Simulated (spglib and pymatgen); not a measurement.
This cell was written in a non-standard basis with a shifted origin.

```cif
data_Eu2In8Ir2
_chemical_formula_sum 'Eu2 In8 Ir2'
_space_group_name_H-M_alt 'P 1'
_space_group_IT_number 1
_cell_length_a 8.70310
_cell_length_b 11.55027
_cell_length_c 7.44370
_cell_angle_alpha 49.875
_cell_angle_beta 148.792
_cell_angle_gamma 116.747
loop_
_space_group_symop_operation_xyz
  'x, y, z'
loop_
_atom_site_label
_atom_site_type_symbol
_atom_site_fract_x
_atom_site_fract_y
_atom_site_fract_z
_atom_site_occupancy
Eu1 Eu 0.46696 0.93956 0.36259 1
Eu2 Eu 0.21448 0.44452 0.10515 1
In1 In 0.40948 0.05452 0.69015 1
In2 In 0.02652 0.82044 0.74251 1
In3 In 0.27196 0.32956 0.77759 1
In4 In 0.65492 0.56364 0.12771 1
In5 In 0.84072 0.19204 0.73387 1
In6 In 0.02652 0.82044 0.34003 1
In7 In 0.84072 0.19204 0.23387 1
In8 In 0.65492 0.56364 0.72523 1
Ir1 Ir 0.11592 0.64164 0.30947 1
Ir2 Ir 0.56552 0.74244 0.15827 1
```

Task: Reduce this cell to its standard setting and name the space group.

Result: Orthorhombic, point group mmm, Pearson symbol oS24; the primitive cell holds 12 atoms. Sites, in one of the equivalent choices of origin:

Space group Cmcm (No. 63); a = 4.509 Å, b = 17.078 Å, c = 7.444 Å, α = 90.00°, β = 90.00°, γ = 90.00°

```tsv
atom	site	symmetry	x	y	z
Eu	4c	m2m	0.0000	0.3738	0.2500
In	8f	m..	0.0000	0.1858	0.0488
In	4c	m2m	0.0000	0.5688	0.2500
In	4a	2/m..	0.0000	0.0000	0.0000
Ir	4c	m2m	0.0000	0.7248	0.2500
```

Structure: Materials Project mp-1095333, relaxed with DFT. Worked out with spglib and pymatgen to 0.01 Å.
